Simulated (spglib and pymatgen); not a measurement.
# Cu₃P structure problem

```
Cu3P
1.0
    6.90865     0.00000     0.00000
   -3.45432     5.98307     0.00000
    0.00000     0.00000     7.12931
Cu P
18 6
Direct
  0.37500   0.06471   0.07603
  0.62500   0.93529   0.92397
  0.93529   0.31029   0.07603
  0.06471   0.68971   0.92397
  0.68971   0.62500   0.07603
  0.31029   0.37500   0.92397
  0.06471   0.37500   0.42397
  0.93529   0.62500   0.57603
  0.31029   0.93529   0.42397
  0.68971   0.06471   0.57603
  0.62500   0.68971   0.42397
  0.37500   0.31029   0.57603
  0.33333   0.66667   0.17289
  0.66667   0.33333   0.82711
  0.66667   0.33333   0.32711
  0.33333   0.66667   0.67289
  0.00000   0.00000   0.25000
  0.00000   0.00000   0.75000
  0.66423   0.00000   0.25000
  0.33577   0.00000   0.75000
  0.00000   0.66423   0.25000
  0.00000   0.33577   0.75000
  0.33577   0.33577   0.25000
  0.66423   0.66423   0.75000
```

Task: Give the reciprocal lattice vectors (with 2π) and the volume of the Brillouin zone.

Result: rows in 1/Å:
```
0.9095  0.5251  0.0000
0.0000  1.0502  0.0000
0.0000  0.0000  0.8813
```

Zone volume 0.8417 Å⁻³.

Task: Reduce the Γ-centred 12×12×6 Monkhorst–Pack mesh by symmetry and time reversal: how many points are left?

Result: 100 of 864.

Task: Give a standard band path and its points in this reciprocal basis.

Result: One answer among several that fit: the path of Hinuma et al. (seekpath, lattice type hP2): Γ–M, M–K, K–Γ, Γ–A, A–L, L–H, H–A, L–M, H–K.

```
point      k1      k2      k3
-----  ------  ------  ------
Γ      0.0000  0.0000  0.0000
M      0.5000  0.0000  0.0000
K      0.3333  0.3333  0.0000
A      0.0000  0.0000  0.5000
L      0.5000  0.0000  0.5000
H      0.3333  0.3333  0.5000
```

Coordinates from mp-14012 of the Materials Project (computed, not measured). Worked out with spglib and pymatgen to 0.01 Å.
